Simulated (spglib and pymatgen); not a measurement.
```
MnAlNi6
1.0
    3.52379     0.00000     0.00000
    0.00000     3.52379     0.00000
    0.00000     0.00000     7.09353
Mn Al Ni
1 1 6
Cartesian
  0.00000   0.00000   3.54677
  0.00000   0.00000   0.00000
  1.76189   1.76189   0.00000
  1.76189   1.76189   3.54677
  1.76189   0.00000   1.83304
  1.76189   0.00000   5.26049
  0.00000   1.76189   1.83304
  0.00000   1.76189   5.26049
```

Problem. Compute the reciprocal basis b1, b2, b3 (a_i·b_j = 2π δ_ij).

Solution. rows in 1/Å:
```
1.7831  0.0000  0.0000
0.0000  1.7831  0.0000
0.0000  0.0000  0.8858
```

Zone volume 2.816 Å⁻³.

Problem. Reduce the Γ-centred 6×6×3 Monkhorst–Pack mesh by symmetry and time reversal: how many points are left?

Solution. 20 of 108.

The structure is the DFT-relaxed one (GGA, GGA+U or r2SCAN) of Materials Project entry mp-1221740. Worked out with spglib and pymatgen to 0.01 Å.
